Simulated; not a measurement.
Checking a run of the unnamed code on I (P1, 8 atoms in the cell). The aim is a self-consistent single point with DFT, PBE, plane waves, default PAW files.

Cell that was meant: a = 6.5917 Å, b = 6.5917 Å, c = 6.5917 Å, α = 90.00°, β = 90.00°, γ = 90.00°.

Part of the input:

Input for the unnamed code:
```yaml
    - { symbol: I, position_ang: [3.309145, 4.941473, -0.027850] }
    - { symbol: I, position_ang: [-0.005372, 0.083814, -0.032912] }
    - { symbol: I, position_ang: [3.264354, 3.255271, 3.343138] }
basis:
  ecutwfc: 145.0
kpoints:
  mp_grid: { grid: [3, 3, 3] }
hamiltonian:
```

The program printed (abridged):

```
   [... lines left out ...]
Symmetry: 1 space group operations
Space group: P1 (ITA 1), of the structure as read, at distance tolerance 6.6e-5 Å
k-points: 14 of 27 (time reversal used)
Initial density: superposition of atomic densities (neutral atoms: chi_scale 0, normalization atom), corrected by the library's trained network
Initial wavefunctions: pseudopotential atomic-orbital guess
Eigensolver: davidson
Functional: x = pbe(κ = 0.804, μ = 0.2195149727645171), c = pbe(β = 0.06672455060314922)
SCF iter   1: F=—  HF=-59435.266867 eV  |F-HF|=—  |Δ(HF+E_count)|=         —  Δρ=2.70e-1  dr2=1.10e2  ethr=1.77e-3  ⟨swp⟩=6.6  Hψ=5020  notcnv=0  defer=26
all-band conjugate gradients solve this SCF's bands
preconditioner: auto → LDOS
SCF iter   2: F=—  HF=-59353.971320 eV  |F-HF|=—  |Δ(HF+E_count)|=    8.13e1  S|Δr|=    0.00e0  Δρ=1.22e-1  dr2=4.09e1  ethr=1.77e-3  ⟨swp⟩=5.5  Hψ=3252  notcnv=0  defer=77
   [... lines left out ...]
SCF iter   9: F=—  HF=-59329.226419 eV  |F-HF|=—  |Δ(HF+E_count)|=   3.75e-4  S|Δr|=    0.00e0  Δρ=2.59e-5  dr2=2.88e-6  ethr=2.96e-8  ⟨swp⟩=2.1  Hψ=2079  notcnv=0  defer=77
SCF iter  10: F=—  HF=-59329.226420 eV  |F-HF|=—  |Δ(HF+E_count)|=   4.98e-7  S|Δr|=    0.00e0  Δρ=8.42e-6  dr2=5.03e-7  ethr=2.11e-9  ⟨swp⟩=2.0  Hψ=1273  notcnv=0  defer=77
SCF iter  11: F=-59329.226420 eV  HF=-59329.226420 eV  |F-HF|=5.26e-8  |Δ(HF+E_count)|=   4.02e-8  S|Δr|=    0.00e0  Δρ=2.59e-6  dr2=6.34e-8  ethr=7.35e-11  ⟨swp⟩=12.1  Hψ=4723  notcnv=0
SCF 1 converged in 11 iterations: F = -59329.226420 eV  dr2 = 6.34e-8
Stability not checked (fill_not_monotonic)
Free energy (F): -59329.226420 eV
Internal energy: -59329.259135 eV  (E = F + TS)
E sigma→0 (E₀):  -59329.237325 eV
Entropy (-TS):   0.032716 eV (4.089 meV/atom)
Fermi energy:    5.670013 eV
--- Forces (eV/Å), atoms counted from 1 ---
  atom   1  I     -1.06204634    -2.19182848    -0.09819672
  atom   2  I      0.49562249    -1.20244256    -0.68084418
  atom   3  I     -1.51544770     3.38378799    -2.28848070
   [... lines left out ...]
  atom   8  I      1.34440033     1.65257091    -2.64424119
--- Stress (GPa, compression-positive) ---
       42.292590      -2.113903      -0.682464
       -2.113903      37.388768       2.442692
       -0.682464       2.442692      41.804159
  P = ⅓ Tr σ = 40.4952 GPa (404.952 kbar)
  The stress holds the Pulay correction. Without it, at fixed plane waves, as pw.x and ABINIT print it: P = -1747.2184 GPa
```

Task: Can these results be used? Check the input.

Result: The run is not sound. The fault is a basis or grid far too coarse for these potentials. Far below the cutoff that the potentials were made for, the basis cannot represent the orbitals near the nuclei, and energies, forces and above all the stress go wrong. To fix it, restore the cutoff that the potentials need and check convergence. The run converged in 11 iterations without an error; against the sound input the free energy goes up by 96.3 eV/atom, the pressure goes from -0.15 to 40.50 GPa and the largest force goes from 0.069 to 4.747 eV/Å. At a fixed set of plane waves, without the program's Pulay estimate, the pressure is -1747.22 GPa against -0.17 GPa.

The sound input it was made from differs as follows (other fixes are possible):
```diff
-basis:
-  ecutwfc: 145.0
```

With that input, the run converged in 7 iterations: free energy E − TS (on the zero of these files) -60099.9209 eV; Fermi level (on the code's own zero) 6.84 eV; pressure -0.15 GPa; largest force (vector length) 0.069 eV/Å (DFT, PBE, plane waves, default PAW files).

On the sound input: the starting cell was generated: these elements placed on a structure prototype, without a prior relaxation; it need not be a known phase or ordering of this composition. Its atoms were displaced at random. Spin-orbit coupling is off. The unnamed code's pressure includes its estimate of the finite-basis (Pulay) stress.
